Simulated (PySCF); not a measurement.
Gas-phase reaction: 2 InH + InI3 → 3 InI + 2 H

Energies from PySCF (xtb for GFN2), thermal terms from the rigid-rotor harmonic-oscillator model, ideal gas at 1 bar. † marks an energy on the PBE0/def2-TZVP geometry and frequencies; other levels use their own. CCSD(T) freezes the core. Open shells (unrestricted): H (multiplicity 2); the rest are closed-shell singlets. GFN2 has no spin-polarisation term. I, In: scalar-relativistic def2 core potential, no spin-orbit coupling. InH: computed as isolated molecules; such fragments, hydroxides, amides, oligomers or adducts are transient or little studied in the gas. CCSD(T) isn't extrapolated to the basis-set limit; its ΔH°(298 K) is 194.9 kJ in def2-SVP and 207.6 kJ in def2-TZVPP. The harmonic model lacks anharmonicity and excited electronic states, which grow with temperature; levels with a mode under 35 cm⁻¹ are left out. Soft modes under 120 cm⁻¹ make the harmonic entropy rough for InI3.

ΔH° and ΔS° at 298 K: CCSD(T)/def2-SVP† 195 kJ, 218 J/K; GFN2-xTB 224 kJ, 212 J/K; PBE/def2-SVP 152 kJ, 215 J/K; LDA/def2-TZVP† 228 kJ, 218 J/K.

Problem. With the heat capacities included, give log10 K (1 bar) at 500, 800, 1000, 1600, 2500 K from CCSD(T)/def2-SVP†, GFN2-xTB, PBE/def2-SVP, LDA/def2-TZVP†.

Solution. 
```
T (K)  CCSD(T)/def2-SVP†  GFN2-xTB  PBE/def2-SVP  LDA/def2-TZVP†
-----  -----------------  --------  ------------  --------------
500                 -8.9     -12.3          -4.6           -12.4
800                 -1.2      -3.4           1.5            -3.3
1000                 1.4      -0.5           3.5            -0.3
1600                 5.3       4.0           6.6             4.3
2500                 7.7       6.6           8.4             7.0
```
